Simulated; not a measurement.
**What each level gives and costs: TeO2 (P1, 12 atoms in the cell)**

Cell: a = 4.4073 Å, b = 4.8710 Å, c = 8.7285 Å, α = 90.00°, β = 90.00°, γ = 90.00°.

Program: an electronic-structure code, default PAW files; each row names its functional.

Base settings: basis.ecutwfc = 420 eV; kpoints.mp_grid.grid = 3 2 2; hamiltonian.xc = hse06; hamiltonian.pseudopotentials = {kind: paw}, with the files named one by one; scf.occupations.method = fixed.

Differences are taken from HSE06, a reference of convenience: it is no measurement, and no ranking of the functionals follows. Where a row names another cutoff or potentials, its difference holds that change too.

Core times come from one kind of shared machine and are given to one figure; runs under 30 s give none.

The starting cell comes from a database of computed structures (which also holds hypothetical and non-ambient phases and stackings), without a prior relaxation at this level. Its atoms were displaced at random from the sites of space group no. 19. Spin-orbit coupling is off. In the base run, forces exceed 1 eV/Å. The program's pressure includes its estimate of the finite-basis (Pulay) stress.

```csv
level,gap on the mesh less reference (eV),pressure less reference (GPa),largest difference in the force on any atom (eV/Å),core time / reference (rough)
"PBEsol (hamiltonian.pseudopotentials: {kind: paw}, with the files named one by one → {kind: paw} (the program's default PAW files))",-1.193,2.61,1.007,–
PBE0,0.730,-0.10,0.015,1
HSE06,0.000,0.00,0.000,1
```

PBEsol (hamiltonian.pseudopotentials: {kind: paw}, with the files named one by one → {kind: paw} (the program's default PAW files)) ran in under 30 s, against roughly 300 s for HSE06.

Keys are those of the program.
